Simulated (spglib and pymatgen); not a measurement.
Space group Pm-3m (No. 221); a = 3.672 Å, b = 3.672 Å, c = 3.672 Å, α = 90.00°, β = 90.00°, γ = 90.00°

| atom | site | symmetry | x | y | z |
|---|---|---|---|---|---|
| Cu | 3c | 4/mm.m | 0.0000 | 0.5000 | 0.5000 |
| Pd | 1a | m-3m | 0.0000 | 0.0000 | 0.0000 |

Problem. Generate every atomic position in the conventional cell.

Solution. 4 atoms, in fractional coordinates:

```csv
atom,x,y,z
Cu,0.0000,0.5000,0.5000
Cu,0.5000,0.0000,0.5000
Cu,0.5000,0.5000,0.0000
Pd,0.0000,0.0000,0.0000
```

Structure: Materials Project mp-580357, relaxed with DFT. By spglib and pymatgen, symprec 0.01 Å.
